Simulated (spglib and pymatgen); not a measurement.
Film: Ho(Ni2P)2, P4₂/mnm (No. 136), a = b = 7.0472 Å, c = 3.5544 Å, α = β = γ = 90.00°.

Substrate: ZnO, P6₃mc (No. 186), a = b = 3.2373 Å, c = 5.2221 Å, α = β = 90.00°, γ = 120.00°; face (001).

How well do low-index faces of Ho(Ni2P)2 match ZnO (001)? Give a small common cell within about 3 % in length and 1 % in angle.

One answer among several that fit: lattice matching after Zur and McGill, cells up to 250 Å², about 3 % in length and 1 % in angle, strain as put on the film; geometry alone, chemistry at the interface ignored.

| film face | film meshes | substrate meshes | area (Å²) | side 1 (Å) | side 2 (Å) | angle (°) | strain 1 (%) | strain 2 (%) |
|---|---|---|---|---|---|---|---|---|
| (001) | 5 | 27 | 245.1 | 9.71 | 25.70 | 79.1 | -2.6 | +1.1 |
| (100) | 7 | 20 | 181.5 | 12.95 | 14.84 | 70.9 | +1.3 | +2.1 |
| (110) | none | – | – | – | – | – | – | – |
| (101) | 4 | 24 | 217.8 | 14.11 | 16.82 | 66.6 | +0.1 | -2.7 |

ZnO: Structure: Materials Project mp-2133, relaxed with DFT.

Coordinates from mp-1104221 of the Materials Project (computed, not measured). (spglib and pymatgen; tolerance 0.01 Å.)
